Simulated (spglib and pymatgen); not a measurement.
Simulated powder pattern, Co Kα, λ = 1.79026 Å (kinematic, ideal powder, no thermal factors, no anomalous dispersion; the 14 strongest lines at most, above 1 %, up to 2θ = 90°):

```
2θ (°)  I/Imax (%)
------  ----------
16.15           24
27.76           12
28.36           30
28.61           19
29.85          100
32.63           33
33.26           46
35.95           47
37.75           14
38.36           14
47.28           17
48.72           12
52.45           11
58.68           15
```

To which candidate does the pattern belong?
A. Cs3Bi7Se12, Cm (No. 8), a = 27.7849 Å, b = 4.2842 Å, c = 13.4175 Å, α = γ = 90.00°, β = 107.11°
B. Cs2Mn3Se4, Ibam (No. 72), a = 6.2816 Å, b = 12.1472 Å, c = 14.6269 Å, α = β = γ = 90.00°
C. Yb(GaSe2)2, Cccm (No. 66), a = 6.3336 Å, b = 10.5818 Å, c = 10.6650 Å, α = β = γ = 90.00°
D. Cs5Ga3Se7, C2/m (No. 12), a = 18.3424 Å, b = 13.0221 Å, c = 9.7611 Å, α = γ = 90.00°, β = 108.06°

D, Cs5Ga3Se7, C2/m (No. 12), a = 18.3424 Å, b = 13.0221 Å, c = 9.7611 Å, α = γ = 90.00°, β = 108.06°

Other candidates: Cs2Mn3Se4, DFT-relaxed, Materials Project mp-3704; Cs3Bi7Se12, DFT-relaxed, Materials Project mp-650619; Yb(GaSe2)2, DFT-relaxed, Materials Project mp-1104171.

Coordinates from mp-1193337 of the Materials Project (computed, not measured). (spglib and pymatgen; tolerance 0.01 Å.)
